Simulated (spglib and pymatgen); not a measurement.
```cif
data_Cu8Pr6Sn8
_chemical_formula_sum 'Pr6 Cu8 Sn8'
_space_group_name_H-M_alt 'Immm'
_space_group_IT_number 71
_space_group_name_Hall '-I 2 2'
_cell_length_a 4.59274
_cell_length_b 7.01796
_cell_length_c 15.12504
_cell_angle_alpha 90.000
_cell_angle_beta 90.000
_cell_angle_gamma 90.000
loop_
_atom_site_label
_atom_site_type_symbol
_atom_site_symmetry_multiplicity
_atom_site_Wyckoff_symbol
_atom_site_fract_x
_atom_site_fract_y
_atom_site_fract_z
_atom_site_occupancy
Pr1 Pr 2 d 0.00000 0.50000 0.00000 1
Pr2 Pr 4 i 0.00000 0.00000 0.13410 1
Cu1 Cu 8 l 0.00000 0.18134 0.33296 1
Sn1 Sn 4 h 0.50000 0.19947 0.00000 1
Sn2 Sn 4 j 0.00000 0.50000 0.21652 1
```

Task: Do the factor-group analysis of the Γ-point phonons.

Result: Point group mmm, 11 atoms in the primitive cell, 33 modes. Γ = 5Ag + 2B1g + 3B2g + 5B3g + Au + 6B1u + 6B2u + 5B3u. Acoustic: B1u + B2u + B3u. IR active: 5B1u + 5B2u + 4B3u. Raman active: 5Ag + 2B1g + 3B2g + 5B3g. Silent: Au. (Labels as in phonopy's character tables, standard setting.)

Coordinates from mp-975640 of the Materials Project (computed, not measured). Analysis: spglib and pymatgen, 0.01 Å.
